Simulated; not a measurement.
Habitual settings against a tight run: V₃Cr₃Si₂ (P1, 8 atoms in the cell)

Self-consistent single point.

```xyz
8
Lattice="3.2327 1.8664 2.6421 -3.2327 1.8664 2.6421 0.0000 -3.7328 2.6421" Properties=species:S:1:pos:R:3 pbc="T T T"
V      1.5267     1.7014     2.6395
V     -2.4855     0.4258     2.7062
V      0.8543    -2.3344     2.6387
Cr     1.6478     0.1077     4.0782
Cr    -0.7857     1.4568     3.8531
Cr    -0.7697    -1.3812     3.9436
Si     0.0869     0.0437     1.8148
Si    -0.0748    -0.0197     6.0675
```

Computed with PBEsol, default PAW files made with PBE (plane waves).

Base settings: basis.ecutwfc = 420 eV; kpoints.mp_grid.grid = 5 5 5; hamiltonian.xc = pbesol; hamiltonian.pseudopotentials = {kind: paw} (the program's default PAW files); scf.occupations.method = gaussian; scf.occupations.width = 0.1 eV.

Tight run (finer mesh or higher cutoff; not a proven limit): basis.ecutwfc: 420 eV → 590 eV; kpoints.mp_grid.grid: 5 5 5 → 7 7 7; scf.convergence.dr2_threshold: default (1e-07 eV) → 1e-09 eV. It gave Fermi level (on the code's own zero) 17.20 eV; pressure 0.76 GPa; largest force (vector length) 3.180 eV/Å.

Quick runs, as changes from the base:
- A: the base itself
- B: kpoints.mp_grid.grid: 5 5 5 → 4 4 4; scf.occupations.method: gaussian → methfessel_paxton; scf.occupations.width: 0.1 eV → 0.136 eV; scf.convergence.dr2_threshold: default (1e-07 eV) → 0.0001 eV
- C: basis.ecutwfc: 420 eV → 250 eV; kpoints.mp_grid.grid: 5 5 5 → 3 3 3
- D: basis.ecutwfc: 420 eV → 335 eV; kpoints.mp_grid.grid: 5 5 5 → 6 6 6; kpoints.mp_grid.shift: default → 0.5 0.5 0.5
- E: basis.ecutwfc: 420 eV → 335 eV; kpoints.mp_grid.grid: 5 5 5 → 2 2 2

Energies are extrapolated to zero smearing width, which holds to low order in the width alone.

The count of work is k-points × plane waves × bands × iterations; it is no time. 

Pressures in the table are the program's without its Pulay estimate, at a fixed set of plane waves; the tight run's value above holds the estimate.

The starting cell comes from a database of computed structures (which also holds hypothetical and non-ambient phases and stackings), without a prior relaxation at this level. Its atoms were displaced at random from the sites of space group no. 155. Spin polarisation is off. In the base run, forces exceed 1 eV/Å.

| run | energy less tight (meV/atom) | pressure less tight (GPa) | largest miss in a force vector (eV/Å) | count of work / tight |
|---|---|---|---|---|
| A | 1.3 | -0.05 | 0.042 | 0.17 |
| B | 2.5 | 0.02 | 0.116 | 0.070 |
| C | 1146.3 | -90.05 | 1.207 | 0.022 |
| D | 37.1 | -5.30 | 0.029 | 0.21 |
| E | 88.2 | -3.43 | 1.454 | 0.018 |

Among the runs at the tight run's level, the energy misses run from 1.3 to 1146.3 meV/atom.

Left out of this page: 1 run of the series outside the window shown, repeating another row's setting, or not comparable.

Keys are those of the program.
